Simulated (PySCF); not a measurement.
Gas-phase reaction: 2 SiCl₂ + Si₂H₆ = 2 SiHCl + 2 SiH₂Cl

Energies from PySCF, thermal terms from the rigid-rotor harmonic-oscillator model, ideal gas at 1 bar. † marks an energy on the PBE0/def2-TZVP geometry and frequencies. CCSD(T) freezes the core. Open shells (unrestricted): SiH₂Cl (multiplicity 2); the rest are closed-shell singlets. SiHCl, SiH₂Cl: computed as isolated molecules; such fragments, hydroxides, amides, oligomers or adducts are transient or little studied in the gas. CCSD(T) isn't extrapolated to the basis-set limit.

CCSD(T)/def2-TZVPP† gives ΔH°(298 K) = 421 kJ.

Problem. What do CCSD(T)/def2-SVP†, LDA/def2-TZVP†, PBE0/def2-QZVP† give?

Solution. CCSD(T)/def2-SVP†: 411 kJ; LDA/def2-TZVP†: 476 kJ; PBE0/def2-QZVP†: 418 kJ. For scale, ΔH°(298 K) is 421 kJ at this level, 440 kJ at ωB97M-V/def2-TZVP†, and runs from 315 to 476 kJ over the 19 levels computed.
